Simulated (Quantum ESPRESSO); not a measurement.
Sr₂NbGaO₆, space group Fm-3m (No. 225):

```
GaNbSr2O6
1.0
    0.00000     4.00021     4.00021
    4.00021     0.00000     4.00021
    4.00021     4.00021     0.00000
Sr Nb Ga O
2 1 1 6
Direct
  0.25000   0.25000   0.25000
  0.75000   0.75000   0.75000
  0.00000   0.00000   0.00000
  0.50000   0.50000   0.50000
  0.74922   0.25078   0.25078
  0.25078   0.74922   0.74922
  0.25078   0.74922   0.25078
  0.74922   0.25078   0.74922
  0.25078   0.25078   0.74922
  0.74922   0.74922   0.25078
```
Geometry: a computed entry of the Materials Project; it was not checked against measured cells. It is Sr2NbGaO6 in Fm-3m; whether this form has been observed was not checked. Stability against distortions was not tested. Forces on the atoms reach 0.50 eV/Å at this level. The run has no spin polarisation.

```tsv
site	Wyckoff letter	site symmetry
Sr	c	-43m
Nb	a	m-3m
Ga	b	m-3m
O	e	4mm
```

Cores are frozen. Against all-electron runs on small test molecules, this scheme's |Vzz| missed by −2 to +6 % on O.

Question: Where does symmetry force the field gradient to vanish or to be axial, and what does PBE PAW (JTH datasets; density from pw.x of a modified build of Quantum ESPRESSO, gradients reconstructed from it by a script) give?

Answer: 
```tsv
site	by symmetry	Vzz (a.u.)	η_Q
Sr	vanishes (cubic site)	0	–
Nb	vanishes (cubic site)	0	–
Ga	vanishes (cubic site)	0	–
O	axial, η = 0 (an axis of order 3 or more)	0.358	0.00
```
